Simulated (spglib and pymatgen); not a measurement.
Space group P6₃/mmc (No. 194); a = b = 6.778 Å, c = 5.193 Å, α = β = 90.00°, γ = 120.00°

```csv
atom,site,symmetry,x,y,z
In,2d,-6m2,0.6667,0.3333,0.2500
Hg,6h,mm2,0.1659,0.3319,0.2500
```

All In atoms are moved by 0.15 Å along [100], the rest is kept.

Problem. Which space group has the crystal after this change?

Solution. Orthorhombic, point group mm2 (order 4, from 24), Pearson symbol oS16. (No energy is implied.) Sites in one of the equivalent settings:

Space group Ama2 (No. 40); a = 5.193 Å, b = 11.739 Å, c = 6.778 Å, α = 90.00°, β = 90.00°, γ = 90.00°

```json
[
 {"atom": "In", "site": "4b", "symmetry": "m..", "x": "0.2500", "y": "0.3333", "z": "0.0221"},
 {"atom": "Hg", "site": "4b", "symmetry": "m..", "x": "0.2500", "y": "0.0830", "z": "0.2489"},
 {"atom": "Hg", "site": "4b", "symmetry": "m..", "x": "0.2500", "y": "0.0830", "z": "0.7511"},
 {"atom": "Hg", "site": "4b", "symmetry": "m..", "x": "0.7500", "y": "0.1659", "z": "0.0000"}
]
```

Coordinates from mp-1184789 of the Materials Project (computed, not measured). (spglib and pymatgen; tolerance 0.01 Å.)
